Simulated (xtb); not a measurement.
dichlorodifluoromethane (CCl2F2), SMILES C(F)(Cl)(Cl)F. All values are semi-empirical tight-binding results from xtb (GFN2-xTB unless named), good for trends rather than for accurate numbers. Coordinates come from a GFN2-xTB optimisation.

Optimised geometry:

Bond lengths (Å): F1–C2 1.330, C2–F3 1.330, C2–Cl4 1.773, C2–Cl5 1.773. Angles (°): F1–C2–F3 107.0, F1–C2–Cl4 109.6, F1–C2–Cl5 109.6, F3–C2–Cl4 109.6, F3–C2–Cl5 109.6, Cl4–C2–Cl5 111.3.

Computed properties:
```
Property                                         Value
--------------------------------------  --------------
point group as xtb finds it                        C2v
orbital gap                                    6.06 eV
dipole moment                                   0.95 D
zero-point energy                         7.2 kcal/mol
G − E(el) at 298.15 K (modified RRHO)   -10.9 kcal/mol
static polarisability (D4 model)            45.2 bohr³
solvation energy, GFN2-xTB/ALPB(water)    1.1 kcal/mol
solvation energy, GFN2-xTB/ALPB(dmf)     -2.1 kcal/mol
```

Computed atomic charges and the Wiberg bond orders between heavy atoms:
charges (e) F1 -0.15, C2 0.45, F3 -0.15, Cl4 -0.07, Cl5 -0.07. Bond orders F1–C2 1.00, C2–F3 1.00, C2–Cl4 0.95, C2–Cl5 0.95.
